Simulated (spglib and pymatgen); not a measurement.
Space group Amm2 (No. 38); a = 2.9312 Å, b = 2.9686 Å, c = 7.7483 Å, α = β = γ = 90.00°

```
atom  site  symmetry       x       y       z
----  ----  --------  ------  ------  ------
Mn      2a       mm2  0.0000  0.0000  0.1446
Cr      2b       mm2  0.5000  0.5000  0.3571
B       2b       mm2  0.5000  0.5000  0.0662
B       2a       mm2  0.0000  0.0000  0.4321
```

Problem. List all atoms of the conventional cell.

Solution. 8 atoms, in fractional coordinates:

```
atom       x       y       z
----  ------  ------  ------
Mn    0.0000  0.0000  0.1446
Mn    0.0000  0.5000  0.6446
Cr    0.5000  0.0000  0.8571
Cr    0.5000  0.5000  0.3571
B     0.5000  0.0000  0.5662
B     0.5000  0.5000  0.0662
B     0.0000  0.0000  0.4321
B     0.0000  0.5000  0.9321
```

Structure: Materials Project mp-1221636, relaxed with DFT. (spglib and pymatgen; tolerance 0.01 Å.)
